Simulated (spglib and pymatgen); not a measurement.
# LiSm(CuP)2: one structure

An unreduced description of a crystal follows.

```
LiSm(CuP)2
1.0
   -7.16586    -0.03078    -3.02963
   -0.56444     1.92125    -6.65453
   -4.97947    -5.43879     2.48065
Cu Li P Sm
4 2 4 2
Direct
  0.17219   0.15559   0.89262
  0.83148   0.48892   0.55191
  0.33148   0.48892   0.05191
  0.67219   0.15559   0.39262
  0.75183   0.82225   0.47227
  0.25183   0.82225   0.97227
  0.63551   0.48892   0.35594
  0.13551   0.48892   0.85594
  0.36816   0.15559   0.08859
  0.86816   0.15559   0.58859
  0.50183   0.82225   0.22227
  0.00183   0.82225   0.72227
```

Task: What is the symmetry of this crystal? Give space group, standard cell and sites.

Result: Trigonal, point group -3m, Pearson symbol hP6; the primitive cell holds 6 atoms. Sites, in one of the equivalent choices of origin:

Space group P-3m1 (No. 164); a = b = 4.012 Å, c = 6.666 Å, α = β = 90.00°, γ = 120.00°

| atom | site | symmetry | x | y | z |
|---|---|---|---|---|---|
| Li | 1b | -3m. | 0.0000 | 0.0000 | 0.5000 |
| Sm | 1a | -3m. | 0.0000 | 0.0000 | 0.0000 |
| Cu | 2d | 3m. | 0.3333 | 0.6667 | 0.3407 |
| P | 2d | 3m. | 0.6667 | 0.3333 | 0.2673 |

Structure: Materials Project mp-973019, relaxed with DFT. (spglib and pymatgen; tolerance 0.01 Å.)
